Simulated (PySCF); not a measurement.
Gas-phase reaction: SiH₂(NH₂)₂ + Si → 2 SiN + 3 H₂

Method: PySCF energies plus ideal-gas RRHO corrections (1 bar). † marks an energy on the PBE0/def2-TZVP geometry and frequencies; other levels use their own. 6-31G* has spherical d functions here. Open shells (unrestricted): Si (multiplicity 3, electronic degeneracy 9), SiN (multiplicity 2); the rest are closed-shell singlets. Spin-orbit splitting is ignored; it lowers the true energy and changes the entropy of Si. B3LYP is the form with VWN-RPA correlation. No R ln 2 is added for the mirror-image form of SiH₂(NH₂)₂. SiH₂(NH₂)₂: computed as isolated molecules; such fragments, hydroxides, amides, oligomers or adducts are transient or little studied in the gas. The harmonic model lacks anharmonicity and excited electronic states, which grow with temperature; levels with a mode under 35 cm⁻¹ are left out. Internal rotation in SiH₂(NH₂)₂ is treated as a harmonic vibration of one conformer, which makes the entropy rough.

```
level               ΔE electronic, kJ  ΔH°(298 K), kJ  ΔS°(298 K), J/K  ΔG°(2000 K), kJ
------------------  -----------------  --------------  ---------------  ---------------
B3LYP/6-31G*                      678             610              368             -137
B3LYP/def2-TZVP†                  700             632              366             -109
BLYP/def2-TZVP†                   606             538              366             -203
M06-2X/def2-TZVP†                 750             682              366              -60
PBE/def2-TZVP†                    689             621              366             -121
PBE0/def2-QZVP†                   787             719              366              -23
PBE0/def2-SVP†                    807             739              366               -3
PBE0/def2-TZVP                    781             712              366              -29
r2SCAN/def2-TZVP†                 728             660              366              -82
LDA/def2-TZVP†                    808             740              366               -2
ωB97M-V/def2-TZVP†                754             686              366              -56
```
ΔH° is lowest at BLYP/def2-TZVP† and highest at LDA/def2-TZVP†. No reference value is set beside these.
